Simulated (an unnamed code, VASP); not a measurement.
# InBPt2 in two plane-wave programs, part 2 of 2

Aim: how closely do two programs agree when they are given the same cell, functional and k mesh? The cell is generated by rule, not measured, and may not be a known phase. The cell is taken from a series of runs on this material, whose earlier steps may have relaxed, scaled, displaced or heated it; both programs get it as it stands.

VASP 6.6.1 and the unnamed code.

So far: The starting structure; VASP: zone-centre phonons, LDA.

### Step 2. VASP: zone-centre phonons, LDA (continued)

Level of this step: LDA; plane waves and PAW (B, In_d, Pt); invented cell (VASP).

OUTCAR, selected parts (step 2):

```text
ion  position               nearest neighbor table
   1  0.333  0.667  0.250-   3 2.20   4 2.20   3 2.20   4 2.20   3 2.20   4 2.20
   2  0.667  0.333  0.750-   3 2.81   4 2.81   3 2.81   4 2.81   3 2.81   4 2.81
   3  0.000  0.000  0.062-   1 2.20   1 2.20   1 2.20   4 2.62   2 2.81   2 2.81   2 2.81
   4  0.000  0.000  0.438-   1 2.20   1 2.20   1 2.20   3 2.62   2 2.81   2 2.81   2 2.81

  LATTYP: Found a hexagonal cell.
 ALAT       =     3.0656599256
 C/A-ratio  =     2.2814709112

 Subroutine GETGRP returns: Found 12 space group operations
 (whereof  6 operations were pure point group operations)

The static configuration has the point symmetry C_3v.
 The point group associated with its full space group is D_3h.

 Found    108 irreducible k-points:

   k-points           NKPTS =    108   k-points in BZ     NKDIM =    108   number of bands    NBANDS=     24

   dimension x,y,z NGX =    24 NGY =   24 NGZ =   54
   dimension x,y,z NGXF=    48 NGYF=   48 NGZF=  108

   ENCUT  =  500.0 eV  36.75 Ry    6.06 a.u.   5.59  5.59 12.75*2*pi/ulx,y,z

   NELECT =      36.0000    total number of electrons

 k-points in reciprocal lattice and weights: Automatic mesh
   0.00000000  0.00000000  0.00000000       0.001
   0.06666667 -0.00000000  0.00000000       0.004
   0.13333333  0.00000000  0.00000000       0.004
   0.20000000  0.00000000  0.00000000       0.004
   0.26666667  0.00000000  0.00000000       0.004
   0.33333333 -0.00000000  0.00000000       0.004
   0.40000000 -0.00000000  0.00000000       0.004
   0.46666667 -0.00000000  0.00000000       0.004
   0.06666667  0.06666667  0.00000000       0.004
[...]
0.33333333  0.26666667  0.50000000       0.009
   0.33333333  0.33333333  0.50000000       0.001

 average (electrostatic) potential at core
       1 -27.8171       2 -90.2654       3 -63.7784       4 -63.7784

  Total        0.2758261      0.2758261      0.4312606      0.0000000      0.0000000      0.0000000
  in kB        7.7629794      7.7629794     12.1376013      0.0000000      0.0000000      0.0000000
  external PRESSURE =       9.2211867 kB  Pullay stress =       0.0000000 kB

  energy-cutoff  :      500.00
  volume of cell :       56.93
      direct lattice vectors                 reciprocal lattice vectors
     3.065659926  0.000000000  0.000000000     0.326194041  0.188328217  0.000000000
    -1.532829963  2.654939375  0.000000000     0.000000000  0.376656435  0.000000000
     0.000000000  0.000000000  6.994213944     0.000000000  0.000000000  0.142975323

 POSITION                                       TOTAL-FORCE (eV/Angst)
 -----------------------------------------------------------------------------------
     -0.00000      1.76996      1.74855        -0.000000      0.000000      0.000000
      1.53283      0.88498      5.24566        -0.000000      0.000000      0.000000
      0.00000      0.00000      0.43694         0.000000     -0.000000     -0.042928
      0.00000      0.00000      3.06017         0.000000     -0.000000      0.042928
 -----------------------------------------------------------------------------------
    total drift:                               -0.000000      0.000000      0.000000

 Eigenvectors and eigenvalues of the dynamical matrix
 ----------------------------------------------------

   1 f  =   14.428932 THz    90.659656 2PiTHz  481.297377 cm-1    59.673243 meV
             X         Y         Z           dx          dy          dz
     -0.000000  1.769960  1.748553     0.987165    0.000005    0.000000
      1.532830  0.884980  5.245660    -0.009092   -0.000000   -0.000000
      0.000000  0.000000  0.436935    -0.112743   -0.000001   -0.000000
      0.000000  0.000000  3.060172    -0.112743   -0.000001   -0.000000

   2 f  =   14.428932 THz    90.659656 2PiTHz  481.297377 cm-1    59.673243 meV
             X         Y         Z           dx          dy          dz
     -0.000000  1.769960  1.748553    -0.000005    0.987165   -0.000000
      1.532830  0.884980  5.245660     0.000000   -0.009092    0.000000
      0.000000  0.000000  0.436935     0.000001   -0.112743   -0.000000
      0.000000  0.000000  3.060172     0.000001   -0.112743   -0.000000

   3 f  =   12.932211 THz    81.255475 2PiTHz  431.372111 cm-1    53.483301 meV
             X         Y         Z           dx          dy          dz
     -0.000000  1.769960  1.748553     0.000000   -0.000000   -0.985665
      1.532830  0.884980  5.245660    -0.000000    0.000000    0.145928
      0.000000  0.000000  0.436935    -0.000000    0.000000    0.059873
      0.000000  0.000000  3.060172     0.000000   -0.000000    0.059873

   4 f  =    6.092161 THz    38.278175 2PiTHz  203.212607 cm-1    25.195141 meV
             X         Y         Z           dx          dy          dz
     -0.000000  1.769960  1.748553     0.000000    0.000000   -0.000000
      1.532830  0.884980  5.245660    -0.000000    0.000000   -0.000000
      0.000000  0.000000  0.436935    -0.000000   -0.000000    0.707107
      0.000000  0.000000  3.060172     0.000000   -0.000000   -0.707107

   5 f  =    5.172212 THz    32.497963 2PiTHz  172.526405 cm-1    21.390538 meV
             X         Y         Z           dx          dy          dz
     -0.000000  1.769960  1.748553    -0.000000    0.000000   -0.086922
      1.532830  0.884980  5.245660     0.000000   -0.000000   -0.869374
      0.000000  0.000000  0.436935     0.000000   -0.000000    0.343971
      0.000000  0.000000  3.060172    -0.000000    0.000000    0.343971

   6 f  =    2.540997 THz    15.965556 2PiTHz   84.758544 cm-1    10.508715 meV
             X         Y         Z           dx          dy          dz
     -0.000000  1.769960  1.748553    -0.067087   -0.000010   -0.000000
      1.532830  0.884980  5.245660     0.882409    0.000138   -0.000000
      0.000000  0.000000  0.436935    -0.329282   -0.000051   -0.000000
      0.000000  0.000000  3.060172    -0.329282   -0.000051   -0.000000

   7 f  =    2.540997 THz    15.965556 2PiTHz   84.758544 cm-1    10.508715 meV
             X         Y         Z           dx          dy          dz
     -0.000000  1.769960  1.748553    -0.000010    0.067087   -0.000000
      1.532830  0.884980  5.245660     0.000138   -0.882409   -0.000000
      0.000000  0.000000  0.436935    -0.000051    0.329282   -0.000000
      0.000000  0.000000  3.060172    -0.000051    0.329282   -0.000000

   8 f  =    2.273494 THz    14.284781 2PiTHz   75.835582 cm-1     9.402410 meV
             X         Y         Z           dx          dy          dz
     -0.000000  1.769960  1.748553     0.000000    0.000000    0.000000
      1.532830  0.884980  5.245660    -0.000000   -0.000000    0.000000
      0.000000  0.000000  0.436935    -0.707107   -0.000194    0.000000
      0.000000  0.000000  3.060172     0.707107    0.000194    0.000000

   9 f  =    2.273494 THz    14.284781 2PiTHz   75.835582 cm-1     9.402410 meV
             X         Y         Z           dx          dy          dz
     -0.000000  1.769960  1.748553     0.000000    0.000000   -0.000000
      1.532830  0.884980  5.245660     0.000000   -0.000000   -0.000000
      0.000000  0.000000  0.436935     0.000194   -0.707107   -0.000000
      0.000000  0.000000  3.060172    -0.000194    0.707107   -0.000000

  10 f/i=    0.003118 THz     0.019590 2PiTHz    0.103999 cm-1     0.012894 meV
             X         Y         Z           dx          dy          dz
     -0.000000  1.769960  1.748553     0.000000   -0.000000    0.144599
      1.532830  0.884980  5.245660     0.000000   -0.000000    0.472116
      0.000000  0.000000  0.436935     0.000000   -0.000000    0.614897
      0.000000  0.000000  3.060172     0.000000   -0.000000    0.614897

  11 f/i=    0.004138 THz     0.025997 2PiTHz    0.138012 cm-1     0.017111 meV
             X         Y         Z           dx          dy          dz
     -0.000000  1.769960  1.748553     0.111418    0.092682    0.000000
      1.532830  0.884980  5.245660     0.361634    0.300820    0.000000
      0.000000  0.000000  0.436935     0.473203    0.393626    0.000000
      0.000000  0.000000  3.060172     0.473203    0.393626    0.000000

  12 f/i=    0.004138 THz     0.025997 2PiTHz    0.138012 cm-1     0.017111 meV
             X         Y         Z           dx          dy          dz
     -0.000000  1.769960  1.748553    -0.092682    0.111418    0.000000
      1.532830  0.884980  5.245660    -0.300820    0.361634    0.000000
      0.000000  0.000000  0.436935    -0.393626    0.473203    0.000000
      0.000000  0.000000  3.060172    -0.393626    0.473203    0.000000

 ELASTIC MODULI CONTR FROM IONIC RELAXATION (kBar)
 Direction    XX          YY          ZZ          XY          YZ          ZX
 --------------------------------------------------------------------------------
 XX        -178.8752    100.3336   -177.1282     -0.0000     -0.0000     -0.0000
 YY         100.3336   -178.8752   -177.1282      0.0000      0.0000      0.0000
 ZZ        -177.1282   -177.1282   -798.9233      0.0000      0.0000     -0.0000
 XY          -0.0000      0.0000      0.0000   -139.6044      0.0000     -0.0000
 YZ          -0.0000      0.0000      0.0000      0.0000    -30.2729     -0.0000
 ZX          -0.0000      0.0000     -0.0000     -0.0000     -0.0000   -217.7282
 --------------------------------------------------------------------------------
```

### Step 3. The unnamed code: zone-centre phonons, LDA

Unnamed-code runs on norm-conserving files, of PseudoDojo where its log says so.

The same cell, functional (in two slightly different forms), mesh and smearing now go to the unnamed code, which takes its cutoff from its data sets.

input.yaml

```yaml
crystal:
  lattice:
    - [3.0656599256, 0.0, 0.0]
    - [-1.5328299628, 2.6549393749, 0.0]
    - [0.0, 0.0, 6.9942139439]
  atoms:
    - { symbol: B, position: [0.3333333333, 0.6666666667, 0.25] }
    - { symbol: In, position: [0.6666666667, 0.3333333333, 0.75] }
    - { symbol: Pt, position: [0.0, 0.0, 0.0624709867] }
    - { symbol: Pt, position: [0.0, 0.0, 0.4375290133] }
kpoints:
  mp_grid: { grid: [15, 15, 6] }
hamiltonian:
  xc: lda
  pseudopotentials: { kind: nc }
scf:
  occupations: { method: methfessel_paxton, width: 0.2 }
output:
  eigenvalues: true
phonons:
  method: dfpt
```

The run is started by

```console
dft run input.yaml --threads 8 --pin off --max-ram 14336MiB --backend cpu --events-out ev --progress --plain --runs-dir out
```

The program printed:

```text
Engine: dft, x86_64-unknown-linux-gnu
Pseudopotentials: kind: nc
Pseudopotential: B, nc, valence charge 3, recommended cutoff 1034.032677 eV (normal), B.nc.paw (PseudoDojo's, or run here from an input of PseudoDojo's: the run reads no file of this project's for it)
Pseudopotential: In, nc, valence charge 13, recommended cutoff 952.398519 eV (normal), In.nc.paw (PseudoDojo's, or run here from an input of PseudoDojo's: the run reads no file of this project's for it)
Pseudopotential: Pt, nc, valence charge 18, recommended cutoff 1142.878222 eV (normal), Pt.nc.paw (PseudoDojo's, or run here from an input of PseudoDojo's: the run reads no file of this project's for it)
Functional definition: SPW92
  exchange = slater_x
  correlation = pw_c
Crystal: 4 atoms, lattice volume = 56.927 Å³
Basis set: ecut = 1142.878222 eV, 5049 PW (Γ), exchange–correlation on 72×72×160 points (8 copies of the dense FFT grid, shifted against one another)
Bands: 32, of which v1, the nominal top of the filled ones, is band 26 counted from 1 (25 counted from 0)
Symmetry: 12 space group operations
k-points: 368 of 1350 (irreducible under 2 space group operations, time reversal used)
Non-local potential: B, projectors of the file, l = 0: 2, l = 1: 2
Non-local potential: In, projectors of the file, l = 0: 2, l = 1: 2, l = 2: 2
Non-local potential: Pt, projectors of the file, l = 0: 2, l = 1: 2, l = 2: 2, l = 3: 2
Initial density: superposition of atomic densities (chi_scale 0.1, normalization cell, long waves kept (reshape's long-wave potential 0.26 eV rms))
Initial wavefunctions: pseudopotential atomic-orbital guess
Functional: x = slater, c = lda
SCF iter   1: F=—  HF=-9000.574563 eV  |F-HF|=—  |Δ(HF+E_count)|=         —  Δρ=1.44e-1  dr2=2.01e1  ethr=3.10e-3  ⟨swp⟩=5.8  Hψ=46132  notcnv=0
preconditioner: auto → Kerker (q_TF=auto, 2.687 Å⁻¹)  [metal: Δε(μ)=0.004 eV  Ē_g=11.920 eV  σ=0.200 eV  W_gap=0.02  n_scr=22 (ndim 8)  ℏωp=29.5 eV  f_vac=0.000  D(μ)=1.95/eV (n_scr^D=10)]
SCF iter   2: F=—  HF=-8996.950554 eV  |F-HF|=—  |Δ(HF+E_count)|=    3.62e0  S|Δr|=    0.00e0  Δρ=3.21e-2  dr2=1.77e0  ethr=3.10e-3  ⟨swp⟩=3.0  Hψ=27012  notcnv=0  defer=403
SCF iter   3: F=—  HF=-8996.733028 eV  |F-HF|=—  |Δ(HF+E_count)|=   2.18e-1  S|Δr|=    0.00e0  Δρ=1.40e-2  dr2=5.01e-1  ethr=3.10e-3  ⟨swp⟩=1.1  Hψ=14345  notcnv=0  defer=405
SCF iter   4: F=—  HF=-8996.644607 eV  |F-HF|=—  |Δ(HF+E_count)|=   8.84e-2  S|Δr|=    0.00e0  Δρ=3.19e-3  dr2=7.67e-3  ethr=9.63e-4  ⟨swp⟩=1.9  Hψ=15045  notcnv=0  defer=405
SCF iter   5: F=—  HF=-8996.642745 eV  |F-HF|=—  |Δ(HF+E_count)|=   1.86e-3  S|Δr|=    0.00e0  Δρ=8.36e-4  dr2=8.74e-4  ethr=1.47e-5  ⟨swp⟩=2.8  Hψ=23655  notcnv=0  defer=437
SCF iter   6: F=—  HF=-8996.642545 eV  |F-HF|=—  |Δ(HF+E_count)|=   2.00e-4  S|Δr|=    0.00e0  Δρ=1.76e-4  dr2=1.26e-5  ethr=1.68e-6  ⟨swp⟩=2.0  Hψ=15894  notcnv=0  defer=437
SCF iter   7: F=—  HF=-8996.642540 eV  |F-HF|=—  |Δ(HF+E_count)|=   5.09e-6  S|Δr|=    0.00e0  Δρ=4.29e-5  dr2=1.01e-6  ethr=2.43e-8  ⟨swp⟩=3.8  Hψ=27016  notcnv=0  defer=437
SCF iter   8: F=—  HF=-8996.642405 eV  |F-HF|=—  |Δ(HF+E_count)|=   1.35e-4  S|Δr|=    0.00e0  Δρ=9.30e-6  dr2=3.60e-8  ethr=1.95e-9  ⟨swp⟩=2.1  Hψ=20584  notcnv=0  defer=440
SCF iter   9: F=—  HF=-8996.642405 eV  |F-HF|=—  |Δ(HF+E_count)|=   2.63e-9  S|Δr|=    0.00e0  Δρ=1.80e-6  dr2=1.89e-9  ethr=6.93e-11  ⟨swp⟩=3.0  Hψ=22636  notcnv=0  defer=440
SCF iter  10: F=—  HF=-8996.642405 eV  |F-HF|=—  |Δ(HF+E_count)|=  2.78e-10  S|Δr|=    0.00e0  Δρ=4.88e-7  dr2=1.58e-10  ethr=3.64e-12  ⟨swp⟩=2.9  Hψ=22670  notcnv=0  defer=440
SCF iter  11: F=—  HF=-8996.642405 eV  |F-HF|=—  |Δ(HF+E_count)|=  2.91e-11  S|Δr|=    0.00e0  Δρ=1.81e-7  dr2=1.93e-11  ethr=1.00e-12  ⟨swp⟩=2.1  Hψ=17244  notcnv=0  defer=440
SCF iter  12: F=-8996.642405 eV  HF=-8996.642405 eV  |F-HF|=0.00e0  |Δ(HF+E_count)|=  1.82e-12  S|Δr|=    0.00e0  Δρ=4.74e-8  dr2=1.11e-12  ethr=1.00e-12  ⟨swp⟩=16.9  Hψ=83761  notcnv=0
SCF 1 converged in 12 iterations: F = -8996.642405 eV  dr2 = 1.11e-12
DFPT response loops at Γ: preconditioner auto → Kerker (q_TF=auto, 2.687 Å⁻¹) (partly filled bands, converged f_vac=0.000); β = 1.00, the filter's whole step (`scf.mixing.beta` (0.50) is not read by the response loops under this deck's `scf.mixing.preconditioner`; to damp them name `kerker` or `kerker_dos`, under which they read `scf.mixing.beta`, and type it under 1.00, their step now; both keys bind the ground state too); Broyden in place of MSR1
SCF converged after 12 iterations
Stability not checked: this state was not tested for a lower state beside it, because cold or Methfessel-Paxton smearing, or corrected tetrahedra, fill the levels in a way that the test cannot read (fill_not_monotonic; see scf.lower_state_search)
Free energy (F): -8996.642405 eV
Harris-Foulkes:  -8996.642405 eV  (|F-HF|=0.00e0)
Internal energy: -8996.640948 eV  (E = F + TS)
E sigma→0 (E₀):  -8996.642041 eV
Entropy (-TS):   -0.001457 eV (-0.364 meV/atom)
Fermi energy:    18.721610 eV
Step filling:    the computed levels leave a gap of 0.0075 eV = 0.0 smearing widths at the electron count; against every level under it full and every level over it empty, smearing changes F+E_penalty+E_count by -0.724 meV and its σ→0 estimate by -0.360 meV
--- Per-component energies (eV) ---
  E_band       = -321.415366
  E_kinetic    = 3220.529807
  E_local      = -5500.141073  (includes V_loc(G=0)·N_el)
  E_nonlocal   = 28.230325
  E_hartree    = 1608.225402
  E_xc         = -1860.466225
  E_vxc        = -1286.485188  (∫ρ·V_xc dr)
  E_ewald      = -6493.019183
  E_smearing   = -0.001457  (= −TS)
  E_closure    = 0.000000  (closes the sum)
  Σ components = -8996.642405   (vs F -8996.642405, Δ=0.00e0)
--- Band table (eV; the first three rows and the last of 368) ---
  k-point 0: bands = [... 22 lower, 15.3559, 15.3559, 16.7611, 16.7611, 21.1430, 23.6788, 24.2589, 24.2589, ... 2 higher]
  k-point 1: bands = [... 22 lower, 15.3512, 15.3512, 16.7550, 16.7550, 20.7328, 24.1747, 24.3082, 24.3082, ... 2 higher]
  k-point 2: bands = [... 22 lower, 15.3408, 15.3408, 16.7436, 16.7436, 20.1146, 24.4090, 24.4090, 25.0086, ... 2 higher]
  k-point 367: bands = [... 22 lower, 16.1058, 17.0985, 17.6368, 18.4193, 19.6720, 20.8782, 22.1556, 23.3008, ... 2 higher]
--- Phonons (Γ-DFPT): 6 representative perturbations + reference, on 368 of 1350 k-points (Σ response iterations 22) ---
  k mesh reduced under 2 symmetry operations, with k and −k counted as one. Each operation leaves every solved perturbation unchanged. A smaller set is not used because it would not reduce the number of displacements times k-points to solve
  ASR residual: 1.054e-4 → 0.000e0 eV/Å²; symmetrization residual: 3.305e-6 eV/Å²
  ASR residual per site (eV/Å²): 1.73e-5 1.29e-5 1.05e-4 1.05e-4
  Γ frequencies (cm⁻¹): 0.00 0.00 0.00 74.95 74.95 83.39 83.39 170.59 202.00 425.33 477.75 477.75
  non-analytic LO–TO correction: not included (Born effective charges unavailable; polar crystals: no LO–TO splitting at Γ)
```

It took 2.5 min on 8 threads of Intel Xeon Platinum 8488C (Sapphire Rapids), shared host; peak memory 6.9 GiB.

In the SCF lines HF is the Harris–Foulkes energy and dr2 the Hartree energy of the density residual, in eV; the loop may stop once dr2 is under the threshold and the program's other checks hold. Hψ counts applications of the Hamiltonian.

### Step 4. Side by side

Known differences besides the potentials themselves: the two LDA forms differ slightly; the data sets hold 52 valence electrons in the unnamed code (on norm-conserving files, of PseudoDojo where its log says so) and 36 in VASP; the cutoff is 1142.88 eV in the unnamed code and 500 eV in VASP; VASP's log shows a relativistic correction to its local exchange, the unnamed code's none. Total energies have different zeros and are not compared.

Compared:

| quantity | unnamed code | VASP | difference |
| --- | --- | --- | --- |
| optical mode 1 to 2 (cm⁻¹) | 75.0 | 75.8 | -1.17 % |
| optical mode 3 to 4 (cm⁻¹) | 83.4 | 84.8 | -1.61 % |
| optical mode 5 (cm⁻¹) | 170.6 | 172.5 | -1.12 % |
| optical mode 6 (cm⁻¹) | 202.0 | 203.2 | -0.60 % |
| optical mode 7 (cm⁻¹) | 425.3 | 431.4 | -1.40 % |
| optical mode 8 to 9 (cm⁻¹) | 477.8 | 481.3 | -0.74 % |

Modes are paired by rising frequency, not by their patterns, so a pair may set unlike modes beside each other; they are those without the splitting of longitudinal modes.

### Step 5. Results

```json
{"r.m.s. difference of the optical zone-centre modes, each program's sorted by frequency (zone-centre phonons, LDA)": "2.8 cm⁻¹", "difference in optical mode 3 to 4 (zone-centre phonons, LDA)": "-1.6 %"}
```

In words: The r.m.s. difference of the optical zone-centre modes, each program's sorted by frequency is 2.8 cm⁻¹ (zone-centre phonons, LDA). The data sets hold unlike numbers of valence electrons (52 in the unnamed code and 36 in VASP), so part of the differences may come from the potentials. Among the rows given in per cent, the largest difference of the zone-centre phonons, LDA pair is in optical mode 3 to 4, -1.6 %. How closely two codes agree says nothing of how well the functional describes the real material.

[Lines on the potential files, build, host, timing and source positions are cut from VASP's logs without a mark.]

[Logs are printed without paths, hosts, clocks, repeated set-up lines and the standing remarks that a program may print on its own settings, such as how far it seeks lower states.]

[Hosts, paths, dates, database ids (printed as entryN), source tags and the programs' standing remarks are cut or masked in the printed files.]

[VASP runs that did not converge can be left out without a line of their own.]
